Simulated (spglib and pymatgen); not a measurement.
## BaV2O6: a form to analyse

```cif
data_Ba6O36V12
_chemical_formula_sum 'Ba6 V12 O36'
_space_group_name_H-M_alt 'C222'
_space_group_IT_number 21
_space_group_name_Hall 'C 2 2'
_cell_length_a 8.51460
_cell_length_b 12.69270
_cell_length_c 7.96182
_cell_angle_alpha 90.000
_cell_angle_beta 90.000
_cell_angle_gamma 90.000
loop_
_atom_site_label
_atom_site_type_symbol
_atom_site_symmetry_multiplicity
_atom_site_Wyckoff_symbol
_atom_site_fract_x
_atom_site_fract_y
_atom_site_fract_z
_atom_site_occupancy
Ba1 Ba 4 g 0.00000 0.16310 0.00000 1
Ba2 Ba 2 d 0.50000 0.50000 0.50000 1
V1 V 4 k 0.25000 0.25000 0.43520 1
V2 V 8 l 0.17570 0.57340 0.24000 1
O1 O 8 l 0.27580 0.13320 0.56200 1
O2 O 8 l 0.16790 0.66010 0.08670 1
O3 O 8 l 0.09320 0.22510 0.31840 1
O4 O 4 j 0.00000 0.50000 0.25500 1
O5 O 8 l 0.16700 0.00160 0.19980 1
```

Q: Compute the powder pattern for neutron radiation (λ = 1.5401 Å).

A: Simulated powder pattern, neutron, λ = 1.5401 Å (kinematic, ideal powder, no thermal factors, coherent scattering alone; the 30 strongest lines at most, above 1 %, up to 2θ = 90°):

```json
[
 {"2θ (°)": "27.57", "I/Imax (%)": "19", "hkl": "(221)"},
 {"2θ (°)": "34.24", "I/Imax (%)": "26", "hkl": "(311)"},
 {"2θ (°)": "35.24", "I/Imax (%)": "22", "hkl": "(240)"},
 {"2θ (°)": "36.11", "I/Imax (%)": "47", "hkl": "(113)"},
 {"2θ (°)": "36.16", "I/Imax (%)": "74", "hkl": "(042)"},
 {"2θ (°)": "36.66", "I/Imax (%)": "35", "hkl": "(023)"},
 {"2θ (°)": "37.05", "I/Imax (%)": "45", "hkl": "(241)"},
 {"2θ (°)": "38.14", "I/Imax (%)": "72", "hkl": "(330)"},
 {"2θ (°)": "38.66", "I/Imax (%)": "23", "hkl": "(151)"},
 {"2θ (°)": "39.59", "I/Imax (%)": "100", "hkl": "(312)"},
 {"2θ (°)": "39.84", "I/Imax (%)": "38", "hkl": "(331)"},
 {"2θ (°)": "39.99", "I/Imax (%)": "15", "hkl": "(203)"},
 {"2θ (°)": "41.50", "I/Imax (%)": "37", "hkl": "(133)"},
 {"2θ (°)": "42.55", "I/Imax (%)": "15", "hkl": "(223)"},
 {"2θ (°)": "42.69", "I/Imax (%)": "28", "hkl": "(060)"},
 {"2θ (°)": "50.86", "I/Imax (%)": "19", "hkl": "(153)"},
 {"2θ (°)": "53.57", "I/Imax (%)": "26", "hkl": "(352)"},
 {"2θ (°)": "57.29", "I/Imax (%)": "20", "hkl": "(423)"},
 {"2θ (°)": "59.43", "I/Imax (%)": "16", "hkl": "(115)"},
 {"2θ (°)": "62.96", "I/Imax (%)": "16", "hkl": "(461)+(173)"},
 {"2θ (°)": "65.34", "I/Imax (%)": "36", "hkl": "(372)"},
 {"2θ (°)": "66.90", "I/Imax (%)": "16", "hkl": "(601)"},
 {"2θ (°)": "70.60", "I/Imax (%)": "17", "hkl": "(552)"},
 {"2θ (°)": "72.13", "I/Imax (%)": "24", "hkl": "(622)"},
 {"2θ (°)": "75.14", "I/Imax (%)": "19", "hkl": "(390)"},
 {"2θ (°)": "76.05", "I/Imax (%)": "21", "hkl": "(425)"},
 {"2θ (°)": "76.24", "I/Imax (%)": "19", "hkl": "(391)"},
 {"2θ (°)": "81.60", "I/Imax (%)": "31", "hkl": "(660)"},
 {"2θ (°)": "82.76", "I/Imax (%)": "17", "hkl": "(156)"},
 {"2θ (°)": "82.82", "I/Imax (%)": "23", "hkl": "(643)"}
]
```

Coordinates from mp-18929 of the Materials Project (computed, not measured). (spglib and pymatgen; tolerance 0.01 Å.)
